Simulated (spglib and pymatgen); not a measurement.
The cell below is in an arbitrary setting: basis, origin, orientation and order of atoms are not standard.

```
CELL_PARAMETERS angstrom
     10.22350    -8.96568    -5.10855
     -0.89557   -11.77157     3.44109
     -4.55009     9.27636    -2.87315
ATOMIC_POSITIONS crystal
  Ba 0.10869 0.89380 0.14279
  Ba 0.75709 0.03760 0.80839
  Ba 0.41089 0.69600 0.38599
  Ba 0.25709 0.53760 0.70039
  Ba 0.76249 0.54300 0.71119
  Ba 0.60869 0.39380 0.78159
  Ba 0.26249 0.04300 0.81919
  Ba 0.91089 0.19600 0.74719
  Cr 0.54199 0.32800 0.00029
  Cr 0.04199 0.82800 0.65909
  Cr 0.97759 0.26360 0.53029
  Cr 0.47759 0.76360 0.87149
  O  0.06129 0.10110 0.52429
  O  0.44889 0.48110 0.99279
  O  0.27179 0.07370 0.13199
  O  0.57409 0.85690 0.21719
  O  0.44549 0.22830 0.95999
  O  0.95829 0.49810 0.31829
  O  0.57069 0.10290 0.23639
  O  0.94889 0.98110 0.78659
  O  0.07069 0.60290 0.03019
  O  0.45829 0.99810 0.51389
  O  0.77179 0.57370 0.47839
  O  0.24779 0.54970 0.43039
  O  0.56129 0.60110 0.71989
  O  0.07409 0.35690 0.56419
  O  0.74779 0.04970 0.08399
  O  0.94549 0.72830 0.30699
```

Reduce this cell to its standard setting and name the space group.

Orthorhombic, point group mm2, Pearson symbol oP28; the primitive cell holds 28 atoms. Sites, in one of the equivalent choices of origin:

Space group Pna2₁ (No. 33); a = 7.7322 Å, b = 10.7242 Å, c = 6.0170 Å, α = 90.00°, β = 90.00°, γ = 90.00°

```tsv
atom	site	symmetry	x	y	z
Ba	4a	1	0.0027	0.8040	0.2433
Ba	4a	1	0.3489	0.0694	0.2387
Cr	4a	1	0.2822	0.4206	0.2378
O	4a	1	0.1985	0.3478	0.4840
O	4a	1	0.1891	0.3531	0.9916
O	4a	1	0.0120	0.0768	0.2219
O	4a	1	0.1857	0.5765	0.2410
```

The structure is the DFT-relaxed one (GGA, GGA+U or r2SCAN) of Materials Project entry mp-561426. Worked out with spglib and pymatgen to 0.01 Å.
